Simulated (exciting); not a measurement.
**I L₃-edge absorption of KI, all-electron BSE**

How far do the exchange and direct terms reshape the I L₃ edge of KI?

Method: X-ray absorption, core-level Bethe-Salpeter equation, exchange and statically screened direct term, Tamm-Dancoff, all-electron LAPW+lo LDA, in exciting sodium.

Report form: the programs' logs are mostly left out.

### 1. The structure

It takes space group Pm-3m (No. 221, cubic). The conventional cell has a = 4.291 Å, b = 4.291 Å, c = 4.291 Å, α = 90.00°, β = 90.00°, γ = 90.00°. Nearest to I lie 8 K at 3.72 Å. Nearest to K lie 8 I at 3.72 Å. Farther neighbours and most contacts between anions are not listed.

As a file:

```xyz
2
Lattice="4.2912 0.0000 0.0000 0.0000 4.2912 0.0000 0.0000 0.0000 4.2912" Properties=species:S:1:pos:R:3 pbc="T T T"
I     2.1456    2.1456    2.1456
K     0.0000    0.0000    0.0000
```

Differences between curves are given as r.m.s. difference over r.m.s. height.

### 2. Ground state

The species files are the program's own, with muffin-tin radii set in the input.

Contents of input.xml:

```
<input>
  <title>KI</title>
  <structure speciespath="." autormt="false" epslat="1.0e-5">
    <crystal>
      <basevect>8.1091864328 0.0000000000 0.0000000000</basevect>
      <basevect>0.0000000000 8.1091864328 0.0000000000</basevect>
      <basevect>0.0000000000 0.0000000000 8.1091864328</basevect>
    </crystal>
    <species speciesfile="I.xml" rmt="2.300">
      <atom coord="0.5000000000 0.5000000000 0.5000000000"/>
    </species>
    <species speciesfile="K.xml" rmt="2.464">
      <atom coord="0.0000000000 0.0000000000 0.0000000000"/>
    </species>
  </structure>
  <groundstate do="fromscratch" xctype="LDA_PW" ngridk="3 3 3" rgkmax="7" gmaxvr="14" nempty="8" swidth="0.001" maxscl="100" epsengy="1e-5"/>
</input>
```

The run is started by

```sh
OMP_NUM_THREADS=1 mpirun -n 4 exciting
```

It took 21 s on 4 MPI ranks of Intel Xeon at 2.70GHz, shared host.

The warnings file holds hints only, no warning.

The mesh shows a gap of 3.11 eV. Core levels (Dirac, from the valence top):

| atom | level | energy (eV) |
| --- | --- | --- |
| I | 2s1/2 | -5079.1 |
| I | 2p1/2 | -4767.4 |
| I | 2p3/2 | -4469.0 |
| I | 3s1/2 | -1018.9 |
| I | 3p1/2 | -889.8 |
| I | 3p3/2 | -833.7 |
| I | 3d3/2 | -605.4 |
| I | 3d5/2 | -593.5 |
| I | 4s1/2 | -172.7 |
| I | 4p1/2 | -127.6 |
| I | 4p3/2 | -116.6 |

### 3. A richer basis for the empty states

Each species file gets more local orbitals, built from u and its energy derivative at 0.15 Ha and u at 0.9 Ha.

input.xml is that of step 2.

Contents of SPECIES.xml, added lines:

```
<lo l="L">  <!-- L = 0, 1, 2 -->
  <wf matchingOrder="0" trialEnergy="0.1500" searchE="false"/>
  <wf matchingOrder="1" trialEnergy="0.1500" searchE="false"/>
  <wf matchingOrder="0" trialEnergy="0.9000" searchE="false"/>
</lo>
```

The run is started by

```sh
OMP_NUM_THREADS=1 mpirun -n 4 exciting
```

Elapsed: 22 s, on 4 MPI ranks.

Against the first ground state the total energy moves by -4 meV an atom and the gap by 0.00 eV.

### 4. Screening, kernels and BSE for I atom 1

The absorber has 8 K at 3.72 Å (cubic, site symmetry m-3m).

input.xml, as its differences from that of step 3:

```diff
@@ -15,3 +15,19 @@
   </structure>
-  <groundstate do="fromscratch" xctype="LDA_PW" ngridk="3 3 3" rgkmax="7" gmaxvr="14" nempty="8" swidth="0.001" maxscl="100" epsengy="1e-5"/>
+  <groundstate do="skip" xctype="LDA_PW" ngridk="3 3 3" rgkmax="7" gmaxvr="14" nempty="8" swidth="0.001" maxscl="100" epsengy="1e-5"/>
+  <xs xstype="BSE" ngridk="3 3 3" ngridq="3 3 3" vkloff="0.097 0.273 0.493" rgkmax="7" nempty="37" gqmax="3" lmaxapwwf="5" lmaxemat="3" broad="0.05659" tevout="true">
+    <energywindow intv="163.906 165.523" points="439"/>
+    <screening screentype="full" nempty="60"/>
+    <BSE xas="true" xasspecies="1" xasatom="1" xasedge="L3" bsetype="singlet" nstlxas="1 33"/>
+    <qpointset>
+      <qpoint>0 0 0</qpoint>
+    </qpointset>
+    <plan>
+      <doonly task="xsgeneigvec"/>
+      <doonly task="writepmatxs"/>
+      <doonly task="scrgeneigvec"/>
+      <doonly task="scrwritepmat"/>
+      <doonly task="screen"/>
+      <doonly task="scrcoulint"/>
+    </plan>
+  </xs>
 </input>
```

Contents of input.xml for the exchange start (cutoff and plan only):

```
  gqmax="2"
  <plan>
    <doonly task="exccoulint"/>
  </plan>
```

Contents of input.xml for the last start (plan only):

```
  <plan>
    <doonly task="bse"/>
  </plan>
```

The run is started by

```sh
OMP_NUM_THREADS=1 mpirun -n 4 exciting
OMP_NUM_THREADS=1 mpirun -n 4 exciting
OMP_NUM_THREADS=4 exciting
```

The job ended after 11 min (4 MPI ranks).

Wall time by task: xsgeneigvec 4.4 s, writepmatxs 6.2 s, scrgeneigvec 3.4 s, scrwritepmat 3.9 s, screen 23 s, scrcoulint 75 s, exccoulint 7.8 min, bse 64 s.

The I L₃ spectrum of I atom 1 (energy from the Kohn–Sham onset, core level to the lowest empty state found on the meshes used, 4472.10 eV; the ground-state mesh sets it, and the shifted mesh has its lowest transition 0.79 eV above it; Im ε scaled to the maximum of the singlet run; cut below the end of the band set):

| E (eV) | Im ε |
| --- | --- |
| -11.5 | 0.03 |
| -11.0 | 0.03 |
| -10.5 | 0.03 |
| -10.0 | 0.03 |
| -9.5 | 0.04 |
| -9.0 | 0.04 |
| -8.5 | 0.04 |
| -8.0 | 0.05 |
| -7.5 | 0.05 |
| -7.0 | 0.05 |
| -6.5 | 0.06 |
| -6.0 | 0.07 |
| -5.5 | 0.07 |
| -5.0 | 0.08 |
| -4.5 | 0.10 |
| -4.0 | 0.11 |
| -3.5 | 0.13 |
| -3.0 | 0.16 |
| -2.5 | 0.19 |
| -2.0 | 0.24 |
| -1.5 | 0.31 |
| -1.0 | 0.40 |
| -0.5 | 0.51 |
| 0.0 | 0.60 |
| 0.5 | 0.67 |
| 1.0 | 0.69 |
| 1.5 | 0.70 |
| 2.0 | 0.69 |
| 2.5 | 0.69 |
| 3.0 | 0.70 |
| 3.5 | 0.71 |
| 4.0 | 0.72 |
| 4.5 | 0.74 |
| 5.0 | 0.77 |
| 5.5 | 0.79 |
| 6.0 | 0.80 |
| 6.5 | 0.80 |
| 7.0 | 0.81 |
| 7.5 | 0.84 |
| 8.0 | 0.90 |
| 8.5 | 0.96 |
| 9.0 | 0.99 |
| 9.5 | 1.00 |
| 10.0 | 0.98 |
| 10.5 | 0.94 |
| 11.0 | 0.89 |
| 11.5 | 0.84 |
| 12.0 | 0.79 |
| 12.5 | 0.76 |
| 13.0 | 0.73 |
| 13.5 | 0.71 |
| 14.0 | 0.70 |
| 14.5 | 0.68 |
| 15.0 | 0.66 |
| 15.5 | 0.64 |
| 16.0 | 0.63 |
| 16.5 | 0.62 |
| 17.0 | 0.62 |
| 17.5 | 0.61 |
| 18.0 | 0.59 |
| 18.5 | 0.57 |
| 19.0 | 0.55 |
| 19.5 | 0.53 |
| 20.0 | 0.51 |

Maxima (height): 9.4 eV (1.00).

The Hamiltonian has 3564 rows. The lowest groups of eigenvalues and the brightest ones, on the scale above (the program counts from the shifted mesh's onset, 0.79 eV higher). Core spinors bring spin-forbidden partners, so dark means forbidden by spin or by symmetry, and the shifted mesh splits states that symmetry would keep together:

| energy (eV) | states within 10 meV | relative strength |
| --- | --- | --- |
| -0.613 | 4 | 0.42 |
| -0.265 | 4 | 0.47 |
| -0.082 | 4 | 0.65 |
| -0.001 | 4 | 0.056 |
| 0.018 | 4 | 0.84 |
| 0.299 | 4 | 0.23 |
| 0.496 | 4 | 0.59 |
| 0.876 | 8 | 0.88 |
| 8.436 | 4 | 1.00 |
| 8.508 | 8 | 0.59 |
| 9.274 | 4 | 0.86 |

### 5. Independent particles

input.xml, as its differences from that of step 4:

```diff
@@ -19,3 +19,3 @@
     <screening screentype="full" nempty="60"/>
-    <BSE xas="true" xasspecies="1" xasatom="1" xasedge="L3" bsetype="singlet" nstlxas="1 33"/>
+    <BSE xas="true" xasspecies="1" xasatom="1" xasedge="L3" bsetype="IP" nstlxas="1 33"/>
     <qpointset>
@@ -24,8 +24,3 @@
     <plan>
-      <doonly task="xsgeneigvec"/>
-      <doonly task="writepmatxs"/>
-      <doonly task="scrgeneigvec"/>
-      <doonly task="scrwritepmat"/>
-      <doonly task="screen"/>
-      <doonly task="scrcoulint"/>
+      <doonly task="bse"/>
     </plan>
```

The run is started by

```sh
OMP_NUM_THREADS=4 exciting
```

Wall time 3 s (4 threads).

Maxima (height): 12.4 eV (1.01). Against the singlet run the r.m.s. difference is 39 %. Moving the earlier curve by +4.3 eV leaves 15 %. The highest maximum lies at 12.4 eV (1.01), against 9.4 eV (1.00).

### 6. Exchange alone

input.xml, as its differences from that of step 5:

```diff
@@ -19,3 +19,3 @@
     <screening screentype="full" nempty="60"/>
-    <BSE xas="true" xasspecies="1" xasatom="1" xasedge="L3" bsetype="IP" nstlxas="1 33"/>
+    <BSE xas="true" xasspecies="1" xasatom="1" xasedge="L3" bsetype="RPA" nstlxas="1 33"/>
     <qpointset>
```

The run is started by

```sh
OMP_NUM_THREADS=4 exciting
```

The job ended after 51 s (4 threads).

Maxima (height): 12.4 eV (1.01). The spectrum is that of the independent-particle run within 1 %.

### 7. Coarser mesh

Changed against the first singlet run: k mesh from 3×3×3 to 2×2×2.

input.xml, as its differences from that of step 6:

```diff
@@ -16,6 +16,6 @@
   <groundstate do="skip" xctype="LDA_PW" ngridk="3 3 3" rgkmax="7" gmaxvr="14" nempty="8" swidth="0.001" maxscl="100" epsengy="1e-5"/>
-  <xs xstype="BSE" ngridk="3 3 3" ngridq="3 3 3" vkloff="0.097 0.273 0.493" rgkmax="7" nempty="37" gqmax="3" lmaxapwwf="5" lmaxemat="3" broad="0.05659" tevout="true">
+  <xs xstype="BSE" ngridk="2 2 2" ngridq="2 2 2" vkloff="0.097 0.273 0.493" rgkmax="7" nempty="37" gqmax="3" lmaxapwwf="5" lmaxemat="3" broad="0.05659" tevout="true">
     <energywindow intv="163.906 165.523" points="439"/>
     <screening screentype="full" nempty="60"/>
-    <BSE xas="true" xasspecies="1" xasatom="1" xasedge="L3" bsetype="RPA" nstlxas="1 33"/>
+    <BSE xas="true" xasspecies="1" xasatom="1" xasedge="L3" bsetype="singlet" nstlxas="1 33"/>
     <qpointset>
@@ -24,3 +24,8 @@
     <plan>
-      <doonly task="bse"/>
+      <doonly task="xsgeneigvec"/>
+      <doonly task="writepmatxs"/>
+      <doonly task="scrgeneigvec"/>
+      <doonly task="scrwritepmat"/>
+      <doonly task="screen"/>
+      <doonly task="scrcoulint"/>
     </plan>
```

Contents of input.xml for the exchange start (cutoff and plan only):

```
  gqmax="2"
  <plan>
    <doonly task="exccoulint"/>
  </plan>
```

Contents of input.xml for the last start (plan only):

```
  <plan>
    <doonly task="bse"/>
  </plan>
```

The run is started by

```sh
OMP_NUM_THREADS=1 mpirun -n 4 exciting
OMP_NUM_THREADS=1 mpirun -n 4 exciting
OMP_NUM_THREADS=4 exciting
```

Elapsed: 3 min, on 4 MPI ranks.

Wall time by task: xsgeneigvec 4.2 s, writepmatxs 4.3 s, scrgeneigvec 2.3 s, scrwritepmat 3.6 s, screen 8.1 s, scrcoulint 12 s, exccoulint 2.2 min, bse 2.4 s.

These settings are cheaper. The spectrum differs from the singlet run by 5 % r.m.s. The first bright state moves from -0.61 to -0.66 eV. The lowest bare transition of this run lies at 1.43 eV, against 0.79. A coarse mesh samples few band energies, and it inflates the long-range part of the attraction.

| E (eV) | first run | this run |
| --- | --- | --- |
| -11.0 | 0.03 | 0.03 |
| -10.0 | 0.03 | 0.03 |
| -9.0 | 0.04 | 0.04 |
| -8.0 | 0.05 | 0.05 |
| -7.0 | 0.05 | 0.06 |
| -6.0 | 0.07 | 0.07 |
| -5.0 | 0.08 | 0.09 |
| -4.0 | 0.11 | 0.11 |
| -3.0 | 0.16 | 0.16 |
| -2.0 | 0.24 | 0.25 |
| -1.0 | 0.40 | 0.42 |
| 0.0 | 0.60 | 0.61 |
| 1.0 | 0.69 | 0.68 |
| 2.0 | 0.69 | 0.70 |
| 3.0 | 0.70 | 0.72 |
| 4.0 | 0.72 | 0.75 |
| 5.0 | 0.77 | 0.78 |
| 6.0 | 0.80 | 0.78 |
| 7.0 | 0.81 | 0.81 |
| 8.0 | 0.90 | 0.89 |
| 9.0 | 0.99 | 0.97 |
| 10.0 | 0.98 | 0.97 |
| 11.0 | 0.89 | 0.89 |
| 12.0 | 0.79 | 0.79 |
| 13.0 | 0.73 | 0.73 |
| 14.0 | 0.70 | 0.76 |
| 15.0 | 0.66 | 0.75 |
| 16.0 | 0.63 | 0.66 |
| 17.0 | 0.62 | 0.59 |
| 18.0 | 0.59 | 0.54 |
| 19.0 | 0.55 | 0.50 |
| 20.0 | 0.51 | 0.50 |

### 8. The levels of theory side by side

| level | curve passes 0.15 (eV) | highest maximum (eV) | its height |
| --- | --- | --- | --- |
| IP | 0.1 | 12.4 | 1.01 |
| RPA | 0.1 | 12.4 | 1.01 |
| singlet | -3.1 | 9.4 | 1.00 |

| E (eV) | IP | RPA | singlet |
| --- | --- | --- | --- |
| -11.0 | 0.02 | 0.02 | 0.03 |
| -10.0 | 0.02 | 0.02 | 0.03 |
| -9.0 | 0.02 | 0.02 | 0.04 |
| -8.0 | 0.03 | 0.03 | 0.05 |
| -7.0 | 0.03 | 0.03 | 0.05 |
| -6.0 | 0.03 | 0.03 | 0.07 |
| -5.0 | 0.04 | 0.04 | 0.08 |
| -4.0 | 0.05 | 0.05 | 0.11 |
| -3.0 | 0.06 | 0.06 | 0.16 |
| -2.0 | 0.07 | 0.07 | 0.24 |
| -1.0 | 0.10 | 0.10 | 0.40 |
| 0.0 | 0.14 | 0.14 | 0.60 |
| 1.0 | 0.22 | 0.22 | 0.69 |
| 2.0 | 0.32 | 0.32 | 0.69 |
| 3.0 | 0.40 | 0.40 | 0.70 |
| 4.0 | 0.45 | 0.45 | 0.72 |
| 5.0 | 0.49 | 0.49 | 0.77 |
| 6.0 | 0.54 | 0.54 | 0.80 |
| 7.0 | 0.61 | 0.61 | 0.81 |
| 8.0 | 0.64 | 0.64 | 0.90 |
| 9.0 | 0.69 | 0.69 | 0.99 |
| 10.0 | 0.81 | 0.81 | 0.98 |
| 11.0 | 0.93 | 0.93 | 0.89 |
| 12.0 | 1.01 | 1.01 | 0.79 |
| 13.0 | 0.99 | 0.99 | 0.73 |
| 14.0 | 0.92 | 0.92 | 0.70 |
| 15.0 | 0.89 | 0.89 | 0.66 |
| 16.0 | 0.86 | 0.86 | 0.63 |
| 17.0 | 0.84 | 0.84 | 0.62 |
| 18.0 | 0.82 | 0.82 | 0.59 |
| 19.0 | 0.82 | 0.82 | 0.55 |
| 20.0 | 0.79 | 0.79 | 0.51 |

### 9. Summary of results

| Property | Result |
| --- | --- |
| absorber and edge | I L₃, atom 1 |
| surroundings | 8 K at 3.72 Å (cubic, site symmetry m-3m) |
| first bright state | -0.61 eV from the Kohn–Sham onset, on this mesh |
| highest maximum | 9.4 eV |
| cost of the BSE run | 11 min on 4 MPI ranks of Intel Xeon at 2.70GHz, shared host; the last task ran on as many threads |

What this shows: Is a core exciton bound? Yes on this mesh: the first bright state (over 5 % of the brightest) lies at -0.61 eV from the Kohn–Sham onset and at -1.41 eV from the lowest bare transition of its own mesh. Exchange alone changes the independent-particle spectrum by 0.0 % r.m.s. Binding energies aren't converged on 27 k points, and fine structure above the first lines is partly noise of the mesh. The kernel cutoff is low for a compact core orbital, so the effect of exchange is a lower bound. The zero comes from the unshifted 3×3×3 ground-state mesh; it is exact only where the band minimum lies on that mesh. The conduction states carry no spin here, so the exchange coupling to the spinor core hole is only partly held. This core level is treated alone, with no coupling to its spin–orbit partner. The Kohn–Sham onset, 4472 eV, is no photon energy (tabulated edge of the element: 4557 eV): the scale needs a rigid shift. No quasiparticle correction widens the gap or stretches the bands. Vibrations and energy-dependent lifetimes are left out. The structure is a Materials Project entry, computed there, and may be a hypothetical form.

[Logs are printed without paths, hosts, clocks, repeated set-up lines and the standing remarks that a program may print on its own settings, such as how far it seeks lower states.]

[Hosts, paths, dates, database ids (printed as entryN), source tags and the programs' standing remarks are cut or masked in the printed files.]
